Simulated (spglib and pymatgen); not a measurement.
Space group Cmc2₁ (No. 36); a = 3.3919 Å, b = 14.3623 Å, c = 7.7856 Å, α = β = γ = 90.00°

| atom | site | symmetry | x | y | z |
|---|---|---|---|---|---|
| Ta | 4a | m.. | 0.0000 | 0.7371 | 0.4893 |
| Ag | 4a | m.. | 0.0000 | 0.0030 | 0.7440 |
| S | 4a | m.. | 0.0000 | 0.3257 | 0.3094 |
| S | 4a | m.. | 0.0000 | 0.6746 | 0.1692 |
| S | 4a | m.. | 0.0000 | 0.1044 | 0.4891 |

**Question.** List all atoms of the conventional cell.

**Answer.** 20 atoms, in fractional coordinates:

```json
[
 {"atom": "Ta", "x": "0.0000", "y": "0.2629", "z": "0.9893"},
 {"atom": "Ta", "x": "0.0000", "y": "0.7371", "z": "0.4893"},
 {"atom": "Ta", "x": "0.5000", "y": "0.2371", "z": "0.4893"},
 {"atom": "Ta", "x": "0.5000", "y": "0.7629", "z": "0.9893"},
 {"atom": "Ag", "x": "0.0000", "y": "0.0030", "z": "0.7440"},
 {"atom": "Ag", "x": "0.0000", "y": "0.9970", "z": "0.2440"},
 {"atom": "Ag", "x": "0.5000", "y": "0.4970", "z": "0.2440"},
 {"atom": "Ag", "x": "0.5000", "y": "0.5030", "z": "0.7440"},
 {"atom": "S", "x": "0.0000", "y": "0.3257", "z": "0.3094"},
 {"atom": "S", "x": "0.0000", "y": "0.6743", "z": "0.8094"},
 {"atom": "S", "x": "0.5000", "y": "0.1743", "z": "0.8094"},
 {"atom": "S", "x": "0.5000", "y": "0.8257", "z": "0.3094"},
 {"atom": "S", "x": "0.0000", "y": "0.3254", "z": "0.6692"},
 {"atom": "S", "x": "0.0000", "y": "0.6746", "z": "0.1692"},
 {"atom": "S", "x": "0.5000", "y": "0.1746", "z": "0.1692"},
 {"atom": "S", "x": "0.5000", "y": "0.8254", "z": "0.6692"},
 {"atom": "S", "x": "0.0000", "y": "0.1044", "z": "0.4891"},
 {"atom": "S", "x": "0.0000", "y": "0.8956", "z": "0.9891"},
 {"atom": "S", "x": "0.5000", "y": "0.3956", "z": "0.9891"},
 {"atom": "S", "x": "0.5000", "y": "0.6044", "z": "0.4891"}
]
```

Structure: Materials Project mp-561242, relaxed with DFT. By spglib and pymatgen, symprec 0.01 Å.
